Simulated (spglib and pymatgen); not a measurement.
ZnCdSe$_{2}$: a form to analyse

The cell below is in an arbitrary setting: basis, origin, orientation and order of atoms are not standard.

```
CELL_PARAMETERS angstrom
      4.15045    -4.15045     5.96197
      0.00000     4.15045     0.00000
      0.00000     4.15045     5.96197
ATOMIC_POSITIONS crystal
  Cd 0.11490 0.94827 0.56665
  Se 0.11490 0.72219 0.29273
  Se 0.61490 0.67435 0.34057
  Zn 0.61490 0.94827 0.56665
```

Task: What is the symmetry of this crystal? Give space group, standard cell and sites.

Result: Tetragonal, point group -42m, Pearson symbol tP4; the primitive cell holds 4 atoms. Sites, in one of the equivalent choices of origin:

Space group P-4m2 (No. 115); a = 4.1505 Å, b = 4.1505 Å, c = 5.9620 Å, α = 90.00°, β = 90.00°, γ = 90.00°

```csv
atom,site,symmetry,x,y,z
Zn,1c,-4m2,0.5000,0.5000,0.5000
Cd,1a,-4m2,0.0000,0.0000,0.0000
Se,2g,2mm.,0.5000,0.0000,0.2739
```

Coordinates from mp-1017534 of the Materials Project (computed, not measured). By spglib and pymatgen, symprec 0.01 Å.
